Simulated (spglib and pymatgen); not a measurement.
Zr$_{2}$InCo$_{2}$: a form to analyse

Zr2InCo2: tetragonal, a = 7.2053 Å, b = 7.2053 Å, c = 3.3646 Å, α = 90.00°, β = 90.00°, γ = 90.00°.

Problem. Give the spacings of the planes (-1 -1 2) and (3 -1 -2) and the angle between them.

Solution. d(-1 -1 2) = 1.597 Å, d(3 -1 -2) = 1.353 Å, angle between normals 147.9°; both lie in the zone [111].

Problem. Compute d for (221) and (0 1 -1) and their interplanar angle.

Solution. d(221) = 2.031 Å, d(0 1 -1) = 3.049 Å, angle between normals 108.0°; both lie in the zone [-3 2 2].

Problem. Give the spacings of the planes (130) and (-1 -2 3) and the angle between them.

Solution. d(130) = 2.279 Å, d(-1 -2 3) = 1.059 Å, angle between normals 109.0°; both lie in the zone [9 -3 1].

Coordinates from mp-22150 of the Materials Project (computed, not measured). Analysis: spglib and pymatgen, 0.01 Å.
